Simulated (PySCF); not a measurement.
Gas-phase reaction: 4 AlCH3 + 2 CF = 4 Al + 2 CH3F + C4H6 (butadiene)

Energies from PySCF (xtb for GFN2), thermal terms from the rigid-rotor harmonic-oscillator model, ideal gas at 1 bar. † marks an energy on the PBE0/def2-TZVP geometry and frequencies; other levels use their own. CCSD(T) freezes the core. Open shells (unrestricted): CF (multiplicity 2, electronic degeneracy 4), Al (multiplicity 2, electronic degeneracy 6); the rest are closed-shell singlets. GFN2 has no spin-polarisation term. Spin-orbit splitting is ignored; it lowers the true energy and changes the entropy of CF, Al. AlCH3: computed as isolated molecules; such fragments, hydroxides, amides, oligomers or adducts are transient or little studied in the gas. CCSD(T) isn't extrapolated to the basis-set limit; its ΔH°(298 K) is -257.9 kJ in def2-SVP and -234.7 kJ in def2-TZVPP. The harmonic model lacks anharmonicity and excited electronic states, which grow with temperature; levels with a mode under 35 cm⁻¹ are left out. Internal rotation in C4H6 (butadiene) is treated as a harmonic vibration of one conformer, which makes the entropy rough.

ΔH° and ΔS° at 298 K: BLYP/def2-TZVP† -242 kJ, -6 J/K; CCSD(T)/def2-SVP† -258 kJ, -6 J/K; CCSD(T)/def2-TZVPP† -235 kJ, -6 J/K; GFN2-xTB -165 kJ, -11 J/K; HF/def2-TZVP† -281 kJ, -6 J/K; PBE0/def2-QZVP† -271 kJ, -6 J/K.

Task: With the heat capacities included, give log10 K (1 bar) at 800, 1000, 1200, 1600, 2500 K from BLYP/def2-TZVP†, CCSD(T)/def2-SVP†, CCSD(T)/def2-TZVPP†, GFN2-xTB, HF/def2-TZVP†, PBE0/def2-QZVP†.

Result: 
```
T (K)  BLYP/def2-TZVP†  CCSD(T)/def2-SVP†  CCSD(T)/def2-TZVPP†  GFN2-xTB  HF/def2-TZVP†  PBE0/def2-QZVP†
-----  ---------------  -----------------  -------------------  --------  -------------  ---------------
800               15.1               16.1                 14.6       9.8           17.6             17.0
1000              11.8               12.6                 11.4       7.6           13.8             13.3
1200               9.6               10.3                  9.3       6.2           11.3             10.9
1600               7.0                7.5                  6.7       4.4            8.2              7.9
2500               4.2                4.5                  4.0       2.5            5.0              4.8
```
